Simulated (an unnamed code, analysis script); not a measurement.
# Free-standing square Fe monolayer, spacing 2.52 Å: a spin model from a few spirals

Solve by hand for the leading couplings of a free-standing square Fe monolayer, spacing 2.52 Å from a few spiral energies, and test them on the rest.

Method: PBE, PAW set soft_1, in the unnamed code.

## 1. The starting structure

The cell holds 1 atom: 1 Fe. Cell: a = 2.520 Å, b = 2.520 Å, c = 14.000 Å, α = 90.0°, β = 90.0°, γ = 90.0°. An idealised lattice of chosen spacing, in vacuum. Vacuum lies along c.

## 2. One of the runs

input.yaml

```yaml
crystal:
  lattice:
    - [2.52, 0.0, 0.0]
    - [0.0, 2.52, 0.0]
    - [0.0, 0.0, 14.0]
  atoms:
    - { symbol: Fe, position: [0.0, 0.0, 0.5], spin: 2.99, spin_axis: [1.0, 0.0, 0.0] }
kpoints:
  mp_grid: { grid: [20, 20, 1] }
hamiltonian:
  xc: pbe
  pseudopotentials: { kind: paw, paw: { folder: soft_1 } }
scf:
  occupations: { method: fermi_dirac, width: 0.05 }
  max_iter: 120
  convergence: { dr2_threshold: 1.0e-08 }
  lower_state_search: "off"
basis:
  ecutwfc: 420.0
magnetization:
  noncollinear: true
  spin_spiral: { q: [0.5, 0.5, 0.0] }
checkpoint:
  read: start
```

Started as:

```bash
> dft run input.yaml --threads 1 --pin off --max-ram 2048MiB --backend cpu --events-out ev --progress --plain --runs-dir out
```

Numbers of over 12 decimals in the logs are rounded to 6 here.

Log:

```text
Warning: checkpoint.read: spin treatment differs: saved collinear, current noncollinear; the saved charge density seeds this run and the saved magnetisation is carried along the axis that this deck's starting moments share; the saved density holds an absolute magnetisation of 3.2e0 μB; saved orbitals and DFT+U occupations are not carried; the saved PAW projector densities are carried along that axis
[...]
E_nonlocal   = 294.688879
  E_hartree    = 4322.998393
  E_xc         = -106.622463
  E_vxc        = -136.592358  (∫ρ·V_xc dr)
  E_paw        = -1385.023646  (= ΣΔE_a)
  E_vpaw       = -330.478385  (= ΣTr[D̂ρ^β])
  E_aug_tail   = -0.001049  (compensation charges beyond the density's cutoff)
  E_ewald      = 1402.479210
  E_smearing   = -0.026433  (= −TS)
  E_closure    = -0.000000  (closes the sum)
  Σ components = -4478.141957   (vs F -4478.141957, Δ=0.00e0)
[key lines of the parts left out:]
SCF converged after 11 iterations
Magnetization: |M| = 2.4876 μB,  M = (+2.4876, -0.0000, +0.0000) μB
Free energy (F): -4478.141957 eV
Fermi energy:    -1.225742 eV
```

Run time: 76 s. Hardware: 1 thread of Arm Neoverse V1, shared host; peak memory 0.7 GiB.

## 3. The energies

All runs are this input with another q; energies count from q = 0, for the one Fe atom of the cell, with the moments at 90° to the axis. The moment in the atom's sphere stays within 9 % of 3.00 μB.

| q (reciprocal lattice) | E(q) − E(0) (meV) |
| --- | --- |
| (0, 0.1, 0) | 3.38 |
| (0, 0.2, 0) | 19.46 |
| (0, 0.4, 0) | 142.17 |
| (0, 0.5, 0) | 179.22 |
| (0.1, 0.5, 0) | 187.94 |
| (0.2, 0.5, 0) | 211.17 |
| (0.4, 0.5, 0) | 291.04 |
| (0.5, 0.5, 0) | 312.78 |
| (0.4, 0.4, 0) | 263.26 |
| (0.3, 0.3, 0) | 146.91 |
| (0.2, 0.2, 0) | ? |
| (0.1, 0.1, 0) | 8.07 |

Wanted: the energy at q = (0.2, 0.2, 0).

## 4. The model

With E = −Σ J_ij e_i·e_j over ordered pairs of unit vectors, a spiral of cone angle θ has e_i·e_j = cos²θ + sin²θ cos(2π q·n) for atoms a lattice vector n apart. So E(q) − E(0) = sin²θ Σ_shells J_s c_s(q), with c_s(q) = Σ_n [1 − cos(2π q·n)] over the vectors of shell s; here sin²θ = 1.

The nearest 3 shells of Fe: 4 atoms at 2.52 Å, 4 atoms at 3.56 Å and 4 atoms at 5.04 Å.

| q | c_1 | c_2 | c_3 |
| --- | --- | --- | --- |
| (0, 0.1, 0) | 0.382 | 0.764 | 1.382 |
| (0, 0.2, 0) | 1.382 | 2.764 | 3.618 |
| (0, 0.4, 0) | 3.618 | 7.236 | 1.382 |
| (0, 0.5, 0) | 4 | 8 | 0 |
| (0.1, 0.5, 0) | 4.382 | 7.236 | 1.382 |
| (0.2, 0.5, 0) | 5.382 | 5.236 | 3.618 |
| (0.4, 0.5, 0) | 7.618 | 0.764 | 1.382 |
| (0.5, 0.5, 0) | 8 | 0 | 0 |
| (0.4, 0.4, 0) | 7.236 | 1.382 | 2.764 |
| (0.3, 0.3, 0) | 5.236 | 3.618 | 7.236 |
| (0.2, 0.2, 0) | 2.764 | 3.618 | 7.236 |
| (0.1, 0.1, 0) | 0.764 | 1.382 | 2.764 |

## 5. Solving for the couplings

3 wavevectors fix 3 couplings:

- 4 J_1 + 8 J_2 + 0 J_3 = 179.22 meV, at q = (0, 0.5, 0)
- 8 J_1 + 0 J_2 + 0 J_3 = 312.78 meV, at q = (0.5, 0.5, 0)
- 7.236 J_1 + 1.382 J_2 + 2.764 J_3 = 263.26 meV, at q = (0.4, 0.4, 0)

The solution is J_1 = 39.1 meV, J_2 = 2.85 meV and J_3 = -8.54 meV. The other points test it:

| q | from the model (meV) | computed (meV) |
| --- | --- | --- |
| (0, 0.1, 0) | 5.32 | 3.38 |
| (0, 0.2, 0) | 31.03 | 19.46 |
| (0, 0.4, 0) | 150.31 | 142.17 |
| (0.1, 0.5, 0) | 180.18 | 187.94 |
| (0.2, 0.5, 0) | 194.48 | 211.17 |
| (0.4, 0.5, 0) | 288.23 | 291.04 |
| (0.3, 0.3, 0) | 153.26 | 146.91 |
| (0.1, 0.1, 0) | 10.21 | 8.07 |

At the withheld point, 2.764 × (39.1) + 3.618 × (2.85) + 7.236 × (-8.54) = 56.6 meV.

## 6. An ordering temperature

In mean field, classical unit spins order at k_BT = (2/3) J(q*), where J(q) = J(0) − Σ J_s c_s(q) and q* makes it largest. Here J(0) = 4 × (39.1) + 4 × (2.85) + 4 × (-8.54) = 134 meV. No wavevector on a grid of twelfths raises it, so q* = 0. T = 2 × 133.7 / (3 × 0.08617) = 1034 K.

## 7. Summary of results

```json
{
  "predicted at the withheld point": "56.6 meV",
  "computed there": "48.5 meV",
  "J_1": "39.1 meV",
  "J_2": "2.85 meV",
  "J_3": "-8.54 meV",
  "mean-field temperature by hand": "1034 K"
}
```

In words: The model predicts 56.6 meV at the withheld point, and the run gave 48.5 meV, a miss of 2.6 % of the energy range. The points that fix the couplings were chosen among well-conditioned sets, weighing the miss at the visible test points against simple coefficients; there 3 shells miss by up to 17 meV, 5.3 % of the range. That is too much: this solution does not describe the spirals, and its couplings and temperature are no more than a scale. A least-squares fit of 7 shells to the points with a result, r.m.s. miss 0.58 meV, gives J_1 = 41.3, J_2 = 2.82 and J_3 = -9.65 meV and 1015 K. In a sheet or chain isotropic couplings give no order above 0 K, so this temperature is only a scale. No spin–orbit coupling is included. Energies are free energies at a smearing of 0.05 eV, and with partly filled levels differences shift, at times strongly, as the smearing goes to zero. The cell was taken as built, with atoms unrelaxed. In doubt: the program's search for lower states was switched off, so a lower magnetic state than those reached may exist.

[Logs and program files are shortened in this print: banners, set-up blocks, solver, clock and traceback lines can be left out without a mark of their own.]

[Logs are printed without paths, hosts, clocks, repeated set-up lines and the standing remarks that a program may print on its own settings, such as how far it seeks lower states.]

[Hosts, paths, dates, database ids (printed as entryN), source tags and the programs' standing remarks are cut or masked in the printed files.]
